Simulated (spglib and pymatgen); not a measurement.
**BaO$_{10}$ structure problem**

Data:

```
CELL_PARAMETERS angstrom
      6.05844     0.00000     0.00000
      0.00000     6.05844     0.00000
      0.00000     0.00000     9.49286
ATOMIC_POSITIONS crystal
  Ba 0.00000 0.00000 0.25000
  Ba 0.00000 0.00000 0.75000
  O  0.50000 0.50000 0.31473
  O  0.50000 0.50000 0.68527
  O  0.50000 0.50000 0.18527
  O  0.50000 0.50000 0.81473
  O  0.07395 0.34798 0.43319
  O  0.92605 0.65202 0.56681
  O  0.65202 0.07395 0.43319
  O  0.34798 0.92605 0.56681
  O  0.92605 0.65202 0.43319
  O  0.07395 0.34798 0.56681
  O  0.34798 0.92605 0.43319
  O  0.65202 0.07395 0.56681
  O  0.07395 0.65202 0.06681
  O  0.92605 0.34798 0.93319
  O  0.65202 0.92605 0.06681
  O  0.34798 0.07395 0.93319
  O  0.92605 0.34798 0.06681
  O  0.07395 0.65202 0.93319
  O  0.34798 0.07395 0.06681
  O  0.65202 0.92605 0.93319
```

What is the symmetry of this crystal? Give space group, standard cell and sites.

Tetragonal, point group 4/mmm, Pearson symbol tP22; the primitive cell holds 22 atoms. Sites, in one of the equivalent choices of origin:

Space group P4/mcc (No. 124); a = 6.058 Å, b = 6.058 Å, c = 9.493 Å, α = 90.00°, β = 90.00°, γ = 90.00°

```
atom  site  symmetry       x       y       z
----  ----  --------  ------  ------  ------
Ba      2a       422  0.0000  0.0000  0.2500
O       4h       4..  0.5000  0.5000  0.1853
O      16n         1  0.3480  0.0739  0.0668
```

Structure: Materials Project mp-1182576, relaxed with DFT. (spglib and pymatgen; tolerance 0.01 Å.)
